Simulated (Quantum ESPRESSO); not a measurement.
CsRb₂AlF₆: field gradients at the nuclei

```xyz
10
Lattice="0.0000 4.6460 4.6460 4.6460 0.0000 4.6460 4.6460 4.6460 0.0000" Properties=species:S:1:pos:R:3 pbc="T T T"
Cs     4.6460     4.6460     4.6460
Rb     6.9689     6.9689     6.9689
Rb     2.3230     2.3230     2.3230
Al     0.0000     0.0000     0.0000
F      1.8411     4.6460     4.6460
F      7.4508     4.6460     4.6460
F      4.6460     1.8411     4.6460
F      4.6460     7.4508     4.6460
F      4.6460     4.6460     1.8411
F      4.6460     4.6460     7.4508
```
The cell comes from the Materials Project (a computed structure). It is CsRb2AlF6 in Fm-3m; whether this form has been observed was not checked. Stability against distortions was not tested.

Computed: field gradients by the PAW reconstruction of the field gradient on a scalar-relativistic PBE ground state (a modified build of Quantum ESPRESSO, JTH datasets), 22.5 Ha, k-mesh 4×4×4 through Γ.

```csv
site,site symmetry,Vzz (a.u.),η_Q,∣C_Q∣ (MHz)
Cs (atom 1),m-3m,0,–,0 (¹³³Cs)
"Rb (atoms 2, 3)",-43m,0,–,0 (⁸⁵Rb)
Al (atom 4),m-3m,0,–,0 (²⁷Al)
"F (atoms 5, 6, 7, 8, 9, 10)",4mm,0.566,0.00,–
```

Quadrupole moments taken as inputs (sizes, barn, from the tables of PySCF and pymatgen): ¹³³Cs 0.00343, ⁸⁵Rb 0.276, ²⁷Al 0.1466.

Convention: |Vzz| is the largest principal value, η_Q = (Vxx − Vyy)/Vzz, |C_Q| = |eQVzz/h|. Cores are frozen. Against all-electron runs on small test molecules, this scheme's |Vzz| missed by −6 to +4 % (−29 % in KF) on F.
